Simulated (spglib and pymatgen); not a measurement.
Simulated powder pattern, Fe Kα, λ = 1.93735 Å (kinematic, ideal powder, no thermal factors, no anomalous dispersion; the 14 strongest lines at most, above 1 %, up to 2θ = 90°):

```
2θ (°)  I/Imax (%)
------  ----------
28.73           21
32.02           13
40.02           73
43.55          100
44.54           32
50.90           46
53.01           43
56.26           26
59.49          9.5
69.18          9.8
74.44           14
79.27           27
82.05           12
83.73           35
```

Task: Which structure gives this pattern?
A) Nd2CdRh2, P4/mbm (No. 127), a = b = 7.5842 Å, c = 3.9049 Å, α = β = γ = 90.00°
B) Nd2CdCu2, P4/mbm (No. 127), a = b = 7.6765 Å, c = 3.8525 Å, α = β = γ = 90.00°
C) NdCdAu, P-62m (No. 189), a = b = 7.8092 Å, c = 4.1093 Å, α = β = 90.00°, γ = 120.00°
D) NdPbAu, P6₃/mmc (No. 194), a = b = 4.8945 Å, c = 7.7066 Å, α = β = 90.00°, γ = 120.00°

Result: C, NdCdAu, P-62m (No. 189), a = b = 7.8092 Å, c = 4.1093 Å, α = β = 90.00°, γ = 120.00°

Other candidates: NdPbAu, DFT-relaxed, Materials Project mp-1018825; Nd2CdRh2, DFT-relaxed, Materials Project mp-1205619; Nd2CdCu2, DFT-relaxed, Materials Project mp-1080722.

Structure: Materials Project mp-1209833, relaxed with DFT. (spglib and pymatgen; tolerance 0.01 Å.)
